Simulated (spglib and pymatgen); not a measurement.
Space group R-3m, hexagonal axes (No. 166); a = 3.3757 Å, b = 3.3757 Å, c = 16.3835 Å, α = 90.00°, β = 90.00°, γ = 120.00°

```tsv
atom	site	symmetry	x	y	z
Na	3b	-3m	0.0000	0.0000	0.5000
Ho	3a	-3m	0.0000	0.0000	0.0000
O	6c	3m	0.0000	0.0000	0.2621
```

**Question.** List all atoms of the conventional cell.

**Answer.** 12 atoms, in fractional coordinates:

| atom | x | y | z |
|---|---|---|---|
| Na | 0.0000 | 0.0000 | 0.5000 |
| Na | 0.3333 | 0.6667 | 0.1667 |
| Na | 0.6667 | 0.3333 | 0.8333 |
| Ho | 0.0000 | 0.0000 | 0.0000 |
| Ho | 0.3333 | 0.6667 | 0.6667 |
| Ho | 0.6667 | 0.3333 | 0.3333 |
| O | 0.0000 | 0.0000 | 0.2621 |
| O | 0.0000 | 0.0000 | 0.7379 |
| O | 0.3333 | 0.6667 | 0.4046 |
| O | 0.3333 | 0.6667 | 0.9288 |
| O | 0.6667 | 0.3333 | 0.0712 |
| O | 0.6667 | 0.3333 | 0.5954 |

The structure is the DFT-relaxed one (GGA, GGA+U or r2SCAN) of Materials Project entry mp-1101151. By spglib and pymatgen, symprec 0.01 Å.
